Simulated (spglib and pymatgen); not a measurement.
Space group R3m, hexagonal axes (No. 160); a = b = 4.363 Å, c = 21.350 Å, α = β = 90.00°, γ = 120.00°

```
atom  site  symmetry       x       y       z
----  ----  --------  ------  ------  ------
Cd      3a        3m  0.0000  0.0000  0.4997
Hg      3a        3m  0.0000  0.0000  0.0001
Se      3a        3m  0.0000  0.0000  0.1258
Se      3a        3m  0.0000  0.0000  0.6244
```

How many optical modes are there at Γ, of which symmetry, and which show in IR and Raman spectra?

Point group 3m, 4 atoms in the primitive cell, 12 modes. Γ = 4A1 + 4E. Acoustic: A1 + E. IR active: 3A1 + 3E. Raman active: 3A1 + 3E. Silent: none. (Labels as in phonopy's character tables, standard setting.)

Coordinates from mp-1226733 of the Materials Project (computed, not measured). Analysis: spglib and pymatgen, 0.01 Å.
